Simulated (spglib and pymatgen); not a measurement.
# Rb₂TeI₆: a form to analyse

A powder of Rb₂TeI₆ is tetragonal.

Simulated powder pattern, Ag Kα, λ = 0.560885 Å (kinematic, ideal powder, no thermal factors, no anomalous dispersion; the 18 strongest lines at most, above 1 %, up to 2θ = 30°):

```tsv
2θ (°)	I/Imax (%)
4.75	16
8.87	19
9.51	100
10.31	26
10.49	43
11.23	51
12.56	10
13.75	12
15.39	44
15.90	13
16.39	9.9
16.40	9.9
17.22	17
17.67	19
18.56	12
19.09	15
19.50	12
23.93	12
```

Q: What lattice and cell parameters give these lines?

A: Centring P, a = b = 8.1085 Å, c = 12.2723 Å, α = β = γ = 90.00°. Lines: 4.75° (101), 8.87° (210), 9.51° (202), 10.31° (212), 10.49° (004), 11.23° (220), 12.56° (310), 13.75° (214), 15.39° (224), 15.90° (400), 16.39° (314), 16.40° (410), 17.22° (412), 17.67° (206), 18.56° (422), 19.09° (404), 19.50° (414), 23.93° (228). The structure behind the pattern has space group P4/mnc (No. 128); the lines alone need not fix it.

Structure: Materials Project mp-28070, relaxed with DFT. (spglib and pymatgen; tolerance 0.01 Å.)
